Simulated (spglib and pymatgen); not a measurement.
A powder of ErSi₂ is tetragonal.

Simulated powder pattern, Mo Kα, λ = 0.71073 Å (kinematic, ideal powder, no thermal factors, no anomalous dispersion; the 18 strongest lines at most, above 1 %, up to 2θ = 45°):

```tsv
2θ (°)	I/Imax (%)
10.87	41
10.93	31
13.35	53
15.88	100
17.29	47
21.14	30
21.93	26
22.25	13
23.83	12
23.85	18
25.08	20
26.96	9.3
27.43	26
30.07	11
30.65	19
31.46	13
34.18	22
44.08	8.7
```

Question: What lattice and cell parameters give these lines?

Answer: Centring I, a = 3.875 Å, b = 3.875 Å, c = 14.924 Å, α = 90.00°, β = 90.00°, γ = 90.00°. Lines: 10.87° (101), 10.93° (004), 13.35° (103), 15.88° (112), 17.29° (105), 21.14° (200), 21.93° (107), 22.25° (116), 23.83° (211), 23.85° (204), 25.08° (213), 26.96° (109), 27.43° (215), 30.07° (220), 30.65° (217), 31.46° (1 1 10), 34.18° (312), 44.08° (3 1 10). The structure behind the pattern has space group I4₁/amd, origin choice 1 (No. 141); the lines alone need not fix it.

Structure: Materials Project mp-1077267, relaxed with DFT. By spglib and pymatgen, symprec 0.01 Å.
